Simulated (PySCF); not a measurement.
Gas-phase reaction: TiCl4 + 2 Br2 → TiBr4 + 4 Cl

Energies from PySCF, thermal terms from the rigid-rotor harmonic-oscillator model, ideal gas at 1 bar. † marks an energy on the PBE0/def2-TZVP geometry and frequencies; other levels use their own. MP2 freezes the core. 6-31G* has spherical d functions here. Open shells (unrestricted): Cl (multiplicity 2, electronic degeneracy 6); the rest are closed-shell singlets. Spin-orbit splitting is ignored; it lowers the true energy and changes the entropy of Cl. B3LYP is the form with VWN-RPA correlation. Br: all electrons, no relativistic terms. MP2 isn't extrapolated to the basis-set limit; its ΔH°(298 K) is 501.0 kJ in def2-SVP and 601.3 kJ in def2-TZVPP. The harmonic model lacks anharmonicity and excited electronic states, which grow with temperature; levels with a mode under 35 cm⁻¹ are left out. Soft modes under 120 cm⁻¹ make the harmonic entropy rough for TiCl4, TiBr4.

```csv
level,"ΔE electronic, kJ","ΔH°(298 K), kJ","ΔS°(298 K), J/K","ΔG°(1600 K), kJ"
B3LYP/6-31G*,583,582,226,204
B3LYP/def2-TZVP†,626,625,229,242
MP2/def2-SVP†,501,501,229,118
MP2/def2-TZVPP†,602,601,229,218
PBE0/def2-QZVP†,657,656,229,274
PBE0/def2-TZVP,652,652,229,269
LDA/def2-TZVP†,836,836,229,453
ωB97M-V/def2-TZVP†,666,666,229,283
```
ΔH° is lowest at MP2/def2-SVP† and highest at LDA/def2-TZVP†. No reference value is set beside these.
